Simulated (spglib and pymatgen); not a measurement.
**Ce3Pt2 structure problem**

A powder of Ce3Pt2 is trigonal.

Simulated powder pattern, Fe Kα, λ = 1.93735 Å (kinematic, ideal powder, no thermal factors, no anomalous dispersion; the 18 strongest lines at most, above 1 %, up to 2θ = 90°):

```csv
2θ (°),I/Imax (%)
15.84,27
24.98,18
32.28,13
36.93,12
39.20,33
39.93,13
40.89,39
41.01,100
44.00,57
47.68,66
48.52,60
52.25,11
54.00,20
60.91,11
64.84,18
67.65,14
69.64,17
88.95,11
```

Q: Index the lines and give the lattice centring and cell parameters.

A: Centring R, a = b = 8.957 Å, c = 16.639 Å, α = β = 90.00°, γ = 120.00°. Lines: 15.84° (1 0 -1 1), 24.98° (1 1 -2 0), 32.28° (1 1 -2 3)+(2 -1 -1 3), 36.93° (0 1 -1 5), 39.20° (3 -1 -2 1)+(2 1 -3 1), 39.93° (0 2 -2 4), 40.89° (0006), 41.01° (3 -2 -1 2)+(1 2 -3 2), 44.00° (3 0 -3 0), 47.68° (2 1 -3 4)+(3 -1 -2 4), 48.52° (2 -1 -1 6)+(1 1 -2 6), 52.25° (3 -2 -1 5)+(1 2 -3 5), 54.00° (1 3 -4 1), 60.91° (1 3 -4 4)+(4 -3 -1 4), 64.84° (3 1 -4 5)+(4 -1 -3 5), 67.65° (5 -3 -2 2)+(2 3 -5 2), 69.64° (3 -2 -1 8)+(1 2 -3 8), 88.95° (2 4 -6 4). The structure behind the pattern has space group R-3, hexagonal axes (No. 148); the lines alone need not fix it.

Coordinates from mp-1104731 of the Materials Project (computed, not measured). Worked out with spglib and pymatgen to 0.01 Å.
